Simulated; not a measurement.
LiF (rock salt), cell Li32F32, started from the crystal, held near 5 GPa [in the run: it stayed crystalline; mean temperature 303 K (target 300 K)]; MD at a mean temperature of 303 K and a mean pressure of 5.2 GPa, 4.5 ps sampled (in preparation the cell's shape was held), k-points: Γ only, no spin polarisation or spin-orbit coupling.

Prepared by CHGNet MD, then a few hundred DFT steps. Nuclei are classical, so zero-point motion is missing. On the run's last frame a denser k-mesh moved the forces by 0.004 eV/Å rms, the static pressure by -0.19 GPa and the free energy by -3 meV/atom, which is about how far such values are converged. Warnings of the run: stress scf threshold loose, symmetry auto disabled.

Question: Give the coordination of F (bonds up to F-Li 2.82 Å); density; first peak of g(Li-Li); first peak of g(F-F); volume per atom at the level PBE.

Answer: 
The coordination of F (bonds up to F-Li 2.82 Å) comes out as 6.00 (6-fold 100 %), the density comes out as 2.65 g/cm³ and the first peak of g(Li-Li) comes out as 2.83 Å, height 6.3. The first peak of g(F-F) is 2.84 Å, height 7.5 and the volume per atom is 8.1 Å³.
